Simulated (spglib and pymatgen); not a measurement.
```cif
data_Au4Eu2Ge4
_chemical_formula_sum 'Eu2 Ge4 Au4'
_space_group_name_H-M_alt 'I4/mmm'
_space_group_IT_number 139
_space_group_name_Hall '-I 4 2'
_cell_length_a 4.47926
_cell_length_b 4.47926
_cell_length_c 10.39411
_cell_angle_alpha 90.000
_cell_angle_beta 90.000
_cell_angle_gamma 90.000
loop_
_atom_site_label
_atom_site_type_symbol
_atom_site_symmetry_multiplicity
_atom_site_Wyckoff_symbol
_atom_site_fract_x
_atom_site_fract_y
_atom_site_fract_z
_atom_site_occupancy
Eu1 Eu 2 a 0.00000 0.00000 0.00000 1
Ge1 Ge 4 e 0.00000 0.00000 0.38158 1
Au1 Au 4 d 0.00000 0.50000 0.25000 1
```

Question: What layers does a cut along (110) meet, and what is the surface unit cell?

Answer: Surface mesh 6.086 Å × 6.086 Å, angle 117.3°, area 32.92 Å². The stacking repeats (up to a lateral shift) every 3.167 Å. Layers (atoms within 0.1 Å grouped), per mesh:

```
layer  height (Å)   atoms  gap to next (Å)
-----  ----------  ------  ---------------
1            0.00     Au2             1.58
2            1.58  Eu Ge2             1.58
```

Coordinates from mp-1068398 of the Materials Project (computed, not measured). By spglib and pymatgen, symprec 0.01 Å.
